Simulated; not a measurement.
Checking a run of the unnamed code on Sc3CuC (P1, 5 atoms in the cell). The aim is a self-consistent single point with DFT, revPBE, plane waves, default PAW files made with PBE.

Cell that was meant: a = 4.5499 Å, b = 4.5499 Å, c = 4.5499 Å, α = 90.00°, β = 90.00°, γ = 90.00°.

Part of the input:

Input for the unnamed code:
```yaml
    - { symbol: Sc, position: [0.011028, 0.495487, 0.506439] }
    - { symbol: Sc, position: [0.492042, 0.494593, -0.002151] }
    - { symbol: Sc, position: [0.506318, 0.002286, 0.492725] }
basis:
  ecutrho_ratio: 1
kpoints:
  mp_grid: { grid: [7, 7, 7] }
hamiltonian:
```

The program printed (abridged):

```
WARN basis.ecutwfc = 420 eV, the default
WARN basis.ecutrho_ratio = 1 (ecutrho = 420 eV) is below the records' recommended cutoff
   [... lines left out ...]
PAW frozen core: Sc, regenerated for the run's functional, and the local potential with it
Initial density: superposition of atomic densities (neutral atoms: chi_scale 0, normalization atom), corrected by the library's trained network
Initial wavefunctions: pseudopotential atomic-orbital guess
Eigensolver: davidson
Functional: x = revpbe(κ = 1.245, μ = 0.2195149727645171), c = pbe(β = 0.06672455060314922)
SCF iter   1: F=—  HF=-13301.584437 eV  |F-HF|=—  |Δ(HF+E_count)|=         —  Δρ=1.40e-2  dr2=1.45e-1  ethr=1.77e-3  ⟨swp⟩=4.4  Hψ=18479  notcnv=0
all-band conjugate gradients solve this SCF's bands
preconditioner: auto → LDOS
SCF iter   2: F=—  HF=-13301.794445 eV  |F-HF|=—  |Δ(HF+E_count)|=   2.10e-1  S|Δr|=    0.00e0  Δρ=5.42e-2  dr2=1.90e0  ethr=2.59e-4  ⟨swp⟩=2.0  Hψ=12980  notcnv=0  defer=24  recentre
   [... lines left out ...]
SCF iter   9: F=—  HF=-13301.574340 eV  |F-HF|=—  |Δ(HF+E_count)|=   4.53e-6  S|Δr|=    0.00e0  Δρ=5.81e-5  dr2=1.90e-6  ethr=9.58e-9  ⟨swp⟩=2.2  Hψ=8004  notcnv=0
SCF iter  10: F=—  HF=-13301.574343 eV  |F-HF|=—  |Δ(HF+E_count)|=   2.67e-6  S|Δr|=    0.00e0  Δρ=1.82e-5  dr2=2.82e-7  ethr=3.39e-9  ⟨swp⟩=2.0  Hψ=9579  notcnv=0
SCF iter  11: F=-13301.574343 eV  HF=-13301.574343 eV  |F-HF|=7.53e-9  |Δ(HF+E_count)|=   1.21e-7  S|Δr|=    0.00e0  Δρ=7.65e-6  dr2=6.35e-8  ethr=1.79e-10  ⟨swp⟩=5.5  Hψ=21918  notcnv=0
SCF 1 converged in 11 iterations: F = -13301.574343 eV  dr2 = 6.35e-8
Stability not checked (fill_not_monotonic)
Free energy (F): -13301.574343 eV
Internal energy: -13301.500914 eV  (E = F + TS)
E sigma→0 (E₀):  -13301.549867 eV
Entropy (-TS):   -0.073430 eV (-14.686 meV/atom)
Fermi energy:    10.010334 eV
--- Forces (eV/Å), atoms counted from 1 ---
  atom   1  Cu     0.00902509     0.11070598     0.00608745
  atom   2  C      0.21679045     0.01692249    -0.39103852
  atom   3  Sc    -0.62240393     0.06728640     0.02368356
   [... lines left out ...]
  P = ⅓ Tr σ = 17.3666 GPa (173.666 kbar)
  The stress holds the Pulay correction, which leaves out the density cutoff's part. Without it, at fixed plane waves, as pw.x and ABINIT print it …
settings of this run that can trade accuracy for cost: basis.ecutrho_ratio < 4. Do not mix this run's numbers with those of runs without the same settings …
```

Problem. Is anything amiss in this input, and did it matter?

Solution. The run is not sound. The fault is a density cutoff or grid that is too coarse. The density and potential grid has to resolve products of orbitals and any augmentation charge. To fix it, restore the density cutoff. The run converged in 11 iterations without an error; against the sound input the free energy falls by 531 meV/atom, the pressure goes from -2.09 to 17.37 GPa and the largest force goes from 0.559 to 0.626 eV/Å. The full log also holds (shortened here): “WARN basis.ecutrho_ratio = 1 (ecutrho = 420 eV) is below the records' recommended cutoff”. At a fixed set of plane waves, without the program's Pulay estimate, the pressure is 17.14 GPa against -2.17 GPa.

The sound input it was made from differs as follows (other fixes are possible):
```diff
-basis:
-  ecutrho_ratio: 1
```

With that input, the run converged in 8 iterations: free energy E − TS (on the zero of these files) -13298.9187 eV; Fermi level (on the code's own zero) 9.91 eV; pressure -2.09 GPa; largest force (vector length) 0.559 eV/Å (DFT, revPBE, plane waves, default PAW files made with PBE).

On the sound input: the starting cell was generated: these elements placed on a structure prototype, without a prior relaxation; it need not be a known phase or ordering of this composition. Its atoms were displaced at random. Spin polarisation is off. The unnamed code's pressure includes its estimate of the finite-basis (Pulay) stress.
